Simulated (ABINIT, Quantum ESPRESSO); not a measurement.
An ABINIT input for a self-consistent single point of PbBrF (P1, 6 atoms in the cell) (DFT, LDA (PW92), plane waves, PAW (JTH v2.0 LDA PAW)):

```
# PbBrF, JTH v2.0 LDA PAW
pp_dirpath "./"
pseudos "Pb.LDA_PW-JTH.xml, Br.LDA_PW-JTH.xml, F.LDA_PW-JTH.xml"
acell 4.1850600000 4.1850600000 7.6623400000 Angstrom
rprim
         1.0000000000    0.0000000000    0.0000000000
         0.0000000000    1.0000000000    0.0000000000
         0.0000000000    0.0000000000    1.0000000000
natom 6
ntypat 3
znucl 82 35 9
typat 1 1 2 2 3 3
xred
         0.9760220000    0.5231660000    0.8084650000
         0.5034730000    0.0117210000    0.1791900000
         0.5045670000    0.9866520000    0.6481590000
         0.0081620000    0.5130880000    0.3563850000
         0.4837540000    0.4715330000    0.9989790000
         0.0240210000    0.9938400000    0.0088210000
ecut 653 eV
pawecutdg 1306 eV
pawxcdev 0
occopt 1
nband 31
kptopt 1
ngkpt 4 4 2
nshiftk 1
shiftk 0 0 0
nstep 50
tolvrs 1.0e-10
diemac 12
prtwf 0
prtden 0
prtvol 1
enunit 2
```

### Question
Translate this input to Quantum ESPRESSO.

### Answer
One input that does it (others would too):

```fortran
&CONTROL
  calculation = 'scf'
  outdir = './work'
  pseudo_dir = './'
  tprnfor = .true.
  tstress = .true.
/
&SYSTEM
  ibrav = 0
  celldm(1) = 7.908617215
  nat = 6
  ntyp = 3
  ecutwfc = 40
  ecutrho = 200
  occupations = 'fixed'
  nbnd = 32
/
&ELECTRONS
  conv_thr = 1.0d-10
/
ATOMIC_SPECIES
Pb   207.2000  pb_lda_v1.uspp.F.UPF
Br    79.9040  br_lda_v1.4.uspp.F.UPF
F     18.9984  f_lda_v1.4.uspp.F.UPF
CELL_PARAMETERS {alat}
   1.000000000     0.000000000     0.000000000
   0.000000000     1.000000000     0.000000000
   0.000000000     0.000000000     1.830879366
ATOMIC_POSITIONS {crystal}
Pb   -0.023978000    0.523166000    0.808465000
Pb    0.503473000    0.011721000    0.179190000
Br    0.504567000   -0.013348000    0.648159000
Br    0.008162000    0.513088000    0.356385000
F     0.483754000    0.471533000   -0.001021000
F     0.024021000   -0.006160000    0.008821000
K_POINTS {automatic}
4 4 2  0 0 0
```

Basis settings and potentials, where a program has them, do not carry over. This input uses DFT, LDA (PZ), plane waves, GBRV 1.5 ultrasoft (LDA) pseudopotentials. LDA parametrisations can differ slightly between programs.

The starting cell comes from a database of computed structures (which also holds hypothetical and non-ambient phases and stackings), without a prior relaxation at this level. Its atoms were displaced at random from the sites of space group no. 129.
